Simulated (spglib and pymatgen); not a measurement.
An unreduced description of a crystal follows.

```cif
data_H10Cd2Cs6
_chemical_formula_sum 'Cd2 Cs6 H10'
_space_group_name_H-M_alt 'P 1'
_space_group_IT_number 1
_cell_length_a 8.68994
_cell_length_b 8.68995
_cell_length_c 14.72226
_cell_angle_alpha 103.749
_cell_angle_beta 150.024
_cell_angle_gamma 93.721
loop_
_space_group_symop_operation_xyz
  'x, y, z'
loop_
_atom_site_label
_atom_site_type_symbol
_atom_site_fract_x
_atom_site_fract_y
_atom_site_fract_z
_atom_site_occupancy
Cd1 Cd 0.05863 0.29245 0.76889 1
Cd2 Cd 0.55863 0.79245 0.76889 1
Cs1 Cs 0.26683 0.36185 0.40769 1
Cs2 Cs 0.12803 0.86185 0.76889 1
Cs3 Cs 0.35043 0.72305 0.13009 1
Cs4 Cs 0.05863 0.79245 0.26889 1
Cs5 Cs 0.55863 0.29245 0.26889 1
Cs6 Cs 0.48923 0.22305 0.76889 1
H1 H 0.51656 0.32892 0.01609 1
H2 H 0.09510 0.50318 0.76889 1
H3 H 0.76936 0.82892 0.76889 1
H4 H 0.84230 0.00318 0.01609 1
H5 H 0.52216 0.58172 0.76889 1
H6 H 0.77496 0.08172 0.52169 1
H7 H 0.84790 0.25598 0.76889 1
H8 H 0.30863 0.54245 0.26889 1
H9 H 0.80863 0.04245 0.26889 1
H10 H 0.10070 0.75598 0.52169 1
```

Question: What is the symmetry of this crystal? Give space group, standard cell and sites.

Answer: Tetragonal, point group 4/mmm, Pearson symbol tI36; the primitive cell holds 18 atoms. Sites, in one of the equivalent choices of origin:

Space group I4/mcm (No. 140); a = 8.403 Å, b = 8.403 Å, c = 12.682 Å, α = 90.00°, β = 90.00°, γ = 90.00°

| atom | site | symmetry | x | y | z |
|---|---|---|---|---|---|
| Cs | 8h | m.2m | 0.1806 | 0.3194 | 0.0000 |
| Cs | 4a | 422 | 0.0000 | 0.0000 | 0.2500 |
| Cd | 4b | -42m | 0.0000 | 0.5000 | 0.2500 |
| H | 4c | 4/m.. | 0.0000 | 0.0000 | 0.0000 |
| H | 16l | ..m | 0.3764 | 0.1236 | 0.1629 |

Structure: Materials Project mp-1184118, relaxed with DFT. By spglib and pymatgen, symprec 0.01 Å.
